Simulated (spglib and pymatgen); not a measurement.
A powder of Cu is hexagonal.

Simulated powder pattern, Cu Kα, λ = 1.54184 Å (kinematic, ideal powder, no thermal factors, no anomalous dispersion; the 18 strongest lines at most, above 1 %, up to 2θ = 90°):

```json
[
 {"2θ (°)": "41.19", "I/Imax (%)": "8.2"},
 {"2θ (°)": "42.68", "I/Imax (%)": "44"},
 {"2θ (°)": "43.83", "I/Imax (%)": "37"},
 {"2θ (°)": "46.93", "I/Imax (%)": "100"},
 {"2θ (°)": "53.43", "I/Imax (%)": "22"},
 {"2θ (°)": "61.71", "I/Imax (%)": "4.6"},
 {"2θ (°)": "71.51", "I/Imax (%)": "8.5"},
 {"2θ (°)": "75.07", "I/Imax (%)": "19"},
 {"2θ (°)": "82.78", "I/Imax (%)": "16"}
]
```

Question: Assign Miller indices and find the cell.

Answer: Centring P, a = b = 2.531 Å, c = 8.262 Å, α = β = 90.00°, γ = 120.00°. Lines: 41.19° (1 0 -1 0), 42.68° (1 0 -1 1), 43.83° (0004), 46.93° (1 0 -1 2), 53.43° (1 0 -1 3), 61.71° (1 0 -1 4), 71.51° (1 0 -1 5), 75.07° (1 1 -2 0), 82.78° (1 0 -1 6). The structure behind the pattern has space group P6₃/mmc (No. 194); the lines alone need not fix it.

The structure is the DFT-relaxed one (GGA, GGA+U or r2SCAN) of Materials Project entry mp-989695. (spglib and pymatgen; tolerance 0.01 Å.)
